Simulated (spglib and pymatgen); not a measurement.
The cell below is in an arbitrary setting: basis, origin, orientation and order of atoms are not standard.

```cif
data_Al9FeMg3Si5
_chemical_formula_sum 'Al9 Fe1 Mg3 Si5'
_space_group_name_H-M_alt 'P 1'
_space_group_IT_number 1
_cell_length_a 10.29269
_cell_length_b 7.86912
_cell_length_c 13.92738
_cell_angle_alpha 55.597
_cell_angle_beta 91.640
_cell_angle_gamma 40.134
loop_
_space_group_symop_operation_xyz
  'x, y, z'
loop_
_atom_site_label
_atom_site_type_symbol
_atom_site_fract_x
_atom_site_fract_y
_atom_site_fract_z
_atom_site_occupancy
Al1 Al 0.48962 0.54315 0.62371 1
Al2 Al 0.48962 0.23856 0.37438 1
Al3 Al 0.11511 0.76454 0.99987 1
Al4 Al 0.98663 0.64534 0.24755 1
Al5 Al 0.48962 0.98923 0.62371 1
Al6 Al 0.23761 0.99191 0.87304 1
Al7 Al 0.48962 0.79248 0.37438 1
Al8 Al 0.23761 0.54583 0.87304 1
Al9 Al 0.11511 0.14070 0.62371 1
Fe1 Fe 0.73895 0.51686 0.62371 1
Mg1 Mg 0.15723 0.18030 0.04199 1
Mg2 Mg 0.90239 0.27170 0.20543 1
Mg3 Mg 0.15723 0.59858 0.62371 1
Si1 Si 0.73895 0.94563 0.95704 1
Si2 Si 0.73895 0.08810 0.29037 1
Si3 Si 0.73895 0.61230 0.29037 1
Si4 Si 0.73895 0.01686 0.62371 1
Si5 Si 0.73895 0.42143 0.95704 1
```

Question: What is the symmetry of this crystal? Give space group, standard cell and sites.

Answer: Hexagonal, point group -6m2, Pearson symbol hP18; the primitive cell holds 18 atoms. Sites, in one of the equivalent choices of origin:

Space group P-62m (No. 189); a = 6.6345 Å, b = 6.6345 Å, c = 7.8691 Å, α = 90.00°, β = 90.00°, γ = 120.00°

```tsv
atom	site	symmetry	x	y	z
Mg	3g	m2m	0.5817	0.5817	0.5000
Al	3f	m2m	0.0000	0.3762	0.0000
Al	6i	..m	0.2493	0.2493	0.2230
Fe	1a	-62m	0.0000	0.0000	0.0000
Si	4h	3..	0.3333	0.6667	0.2379
Si	1b	-62m	0.0000	0.0000	0.5000
```

Structure: Materials Project mp-7062, relaxed with DFT. By spglib and pymatgen, symprec 0.01 Å.
